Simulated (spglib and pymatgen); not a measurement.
# YAlPd₂ structure problem

An unreduced description of a crystal follows.

```cif
data_Al2Pd4Y2
_chemical_formula_sum 'Al2 Pd4 Y2'
_space_group_name_H-M_alt 'P 1'
_space_group_IT_number 1
_cell_length_a 7.55075
_cell_length_b 10.09755
_cell_length_c 11.83088
_cell_angle_alpha 117.115
_cell_angle_beta 129.660
_cell_angle_gamma 111.956
loop_
_space_group_symop_operation_xyz
  'x, y, z'
loop_
_atom_site_label
_atom_site_type_symbol
_atom_site_fract_x
_atom_site_fract_y
_atom_site_fract_z
_atom_site_occupancy
Al1 Al 0.92616 0.61973 0.97414 1
Al2 Al 0.42616 0.61973 0.47414 1
Pd1 Pd 0.18168 0.61973 0.89633 1
Pd2 Pd 0.67064 0.61973 0.05195 1
Pd3 Pd 0.83730 0.61973 0.55195 1
Pd4 Pd 0.01502 0.61973 0.39633 1
Y1 Y 0.34283 0.61973 0.72414 1
Y2 Y 0.50949 0.61973 0.22414 1
```

Task: What is the symmetry of this crystal? Give space group, standard cell and sites.

Result: Hexagonal, point group 6/mmm, Pearson symbol hP8; the primitive cell holds 8 atoms. Sites, in one of the equivalent choices of origin:

Space group P6₃/mmc (No. 194); a = b = 4.3594 Å, c = 9.1080 Å, α = β = 90.00°, γ = 120.00°

| atom | site | symmetry | x | y | z |
|---|---|---|---|---|---|
| Y | 2c | -6m2 | 0.3333 | 0.6667 | 0.2500 |
| Al | 2a | -3m. | 0.0000 | 0.0000 | 0.0000 |
| Pd | 4f | 3m. | 0.6667 | 0.3333 | 0.0778 |

Structure: Materials Project mp-1078242, relaxed with DFT. By spglib and pymatgen, symprec 0.01 Å.
